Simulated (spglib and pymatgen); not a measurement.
```cif
data_B4Co4Nd2
_chemical_formula_sum 'Nd2 Co4 B4'
_space_group_name_H-M_alt 'I4/mmm'
_space_group_IT_number 139
_space_group_name_Hall '-I 4 2'
_cell_length_a 3.56677
_cell_length_b 3.56677
_cell_length_c 9.93181
_cell_angle_alpha 90.000
_cell_angle_beta 90.000
_cell_angle_gamma 90.000
loop_
_atom_site_label
_atom_site_type_symbol
_atom_site_symmetry_multiplicity
_atom_site_Wyckoff_symbol
_atom_site_fract_x
_atom_site_fract_y
_atom_site_fract_z
_atom_site_occupancy
Nd1 Nd 2 a 0.00000 0.00000 0.00000 1
Co1 Co 4 d 0.00000 0.50000 0.25000 1
B1 B 4 e 0.00000 0.00000 0.33561 1
```

Q: What layers does a cut along (101) meet, and what is the surface unit cell?

A: Surface mesh 3.567 Å × 5.570 Å, angle 108.7°, area 18.82 Å². The stacking repeats (up to a lateral shift) every 3.357 Å. Layers (atoms within 0.1 Å grouped), per mesh:

```csv
layer,height (Å),atoms,gap to next (Å)
1,0.00,B,0.29
2,0.29,Co,0.84
3,1.13,Nd,0.84
4,1.97,Co,0.29
5,2.25,B,1.10
```

Coordinates from mp-5553 of the Materials Project (computed, not measured). (spglib and pymatgen; tolerance 0.01 Å.)
